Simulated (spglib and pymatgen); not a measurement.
K(SiPd)$_{4}$: one structure

The cell below is in an arbitrary setting: basis, origin, orientation and order of atoms are not standard.

```yaml
crystal:
  lattice:
    - [-3.28105, -5.08919, 1.95756]
    - [8.33207, 10.35250, 2.19504]
    - [-1.98990, 6.14195, -5.36433]
  atoms:
    - { symbol: K, position: [0.04093, 0.50606, 0.50569] }
    - { symbol: Pd, position: [0.83922, 0.98935, 0.84418] }
    - { symbol: Pd, position: [0.69442, 0.84455, 0.33740] }
    - { symbol: Pd, position: [0.18764, 0.33777, 0.48220] }
    - { symbol: Pd, position: [0.33244, 0.48257, 0.98898] }
    - { symbol: Si, position: [0.90302, 0.05301, 0.55168] }
    - { symbol: Si, position: [0.12426, 0.27425, 0.77484] }
    - { symbol: Si, position: [0.62522, 0.77521, 0.05264] }
    - { symbol: Si, position: [0.40206, 0.55205, 0.27388] }
```

**Question.** Find the space group, the conventional cell and the occupied Wyckoff positions.

**Answer.** Tetragonal, point group 4, Pearson symbol tI18; the primitive cell holds 9 atoms. Sites, in one of the equivalent choices of origin:

Space group I4 (No. 79); a = 8.394 Å, b = 8.394 Å, c = 4.590 Å, α = 90.00°, β = 90.00°, γ = 90.00°

```
atom  site  symmetry       x       y       z
----  ----  --------  ------  ------  ------
K       2a       4..  0.0000  0.0000  0.6573
Si      8c         1  0.3894  0.1116  0.4997
Pd      8c         1  0.1810  0.3258  0.4998
```

Structure: Materials Project mp-1223845, relaxed with DFT. (spglib and pymatgen; tolerance 0.01 Å.)
